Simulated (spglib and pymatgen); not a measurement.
Ca(AgO2)2: tetragonal, a = 5.9437 Å, b = 5.9437 Å, c = 10.0704 Å, α = 90.00°, β = 90.00°, γ = 90.00°.

Q: Compute d for (2 3 -2) and (3 -2 3) and their interplanar angle.

A: d(2 3 -2) = 1.567 Å, d(3 -2 3) = 1.480 Å, angle between normals 97.9°; both lie in the zone [5 -12 -13].

Q: Give the spacings of the planes (123) and (312) and the angle between them.

A: d(123) = 2.084 Å, d(312) = 1.761 Å, angle between normals 42.6°; both lie in the zone [1 7 -5].

Q: Compute d for (122) and (1 1 -2) and their interplanar angle.

A: d(122) = 2.351 Å, d(1 1 -2) = 3.227 Å, angle between normals 69.8°; both lie in the zone [-6 4 -1].

Structure: Materials Project mp-1047036, relaxed with DFT. Worked out with spglib and pymatgen to 0.01 Å.
